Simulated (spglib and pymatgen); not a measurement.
Space group I4mm (No. 107); a = 4.3177 Å, b = 4.3177 Å, c = 10.9084 Å, α = 90.00°, β = 90.00°, γ = 90.00°

| atom | site | symmetry | x | y | z |
|---|---|---|---|---|---|
| Ce | 2a | 4mm | 0.0000 | 0.0000 | 0.9913 |
| Al | 2a | 4mm | 0.0000 | 0.0000 | 0.4014 |
| Al | 4b | 2mm. | 0.0000 | 0.5000 | 0.2530 |
| Au | 2a | 4mm | 0.0000 | 0.0000 | 0.6293 |

Task: Which reflections appear in the electron diffraction pattern down [111]?

Result: one of each Friedel pair, out to 0.75 1/Å (kinematic intensities, thin crystal, no double diffraction; above 0.5 % of the strongest):

```tsv
hkl	g (1/Å)	d (Å)	I (%)
1 0 -1	0.249	4.015	13
0 1 -1	0.249	4.015	13
1 -1 0	0.328	3.053	97
1 1 -2	0.375	2.664	100
2 0 -2	0.498	2.007	11
0 2 -2	0.498	2.007	11
2 -1 -1	0.526	1.901	7.1
1 -2 1	0.526	1.901	7.1
2 1 -3	0.586	1.705	52
1 2 -3	0.586	1.705	52
2 -2 0	0.655	1.527	90
3 0 -3	0.747	1.338	32
0 3 -3	0.747	1.338	32
2 2 -4	0.751	1.332	1.9
3 -1 -2	0.755	1.325	23
1 -3 2	0.755	1.325	23
```

The structure is the DFT-relaxed one (GGA, GGA+U or r2SCAN) of Materials Project entry mp-1070063. By spglib and pymatgen, symprec 0.01 Å.
